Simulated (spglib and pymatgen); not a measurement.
```cif
data_P4Pd24
_chemical_formula_sum 'P4 Pd24'
_space_group_name_H-M_alt 'P21/c'
_space_group_IT_number 14
_space_group_name_Hall '-P 2ybc'
_cell_length_a 5.70924
_cell_length_b 9.51086
_cell_length_c 8.28368
_cell_angle_alpha 90.000
_cell_angle_beta 110.299
_cell_angle_gamma 90.000
loop_
_space_group_symop_operation_xyz
  'x, y, z'
  '-x, -y, -z'
  '-x, y+1/2, -z+1/2'
  'x, -y+1/2, z+1/2'
loop_
_atom_site_label
_atom_site_type_symbol
_atom_site_symmetry_multiplicity
_atom_site_Wyckoff_symbol
_atom_site_fract_x
_atom_site_fract_y
_atom_site_fract_z
_atom_site_occupancy
P1 P 4 e 0.12303 0.73836 0.24917 1
Pd1 Pd 4 e 0.52984 0.13282 0.06866 1
Pd2 Pd 4 e 0.22712 0.13512 0.43135 1
Pd3 Pd 4 e 0.28795 0.63355 0.06528 1
Pd4 Pd 4 e 0.13379 0.41911 0.24856 1
Pd5 Pd 4 e 0.62042 0.41914 0.25172 1
Pd6 Pd 4 e 0.04189 0.13520 0.06601 1
```

Question: Do the factor-group analysis of the Γ-point phonons.

Answer: Point group 2/m, 28 atoms in the primitive cell, 84 modes. Γ = 21Ag + 21Bg + 21Au + 21Bu. Acoustic: Au + 2Bu. IR active: 20Au + 19Bu. Raman active: 21Ag + 21Bg. Silent: none. (Labels as in phonopy's character tables, standard setting.)

Coordinates from mp-1618 of the Materials Project (computed, not measured). Analysis: spglib and pymatgen, 0.01 Å.
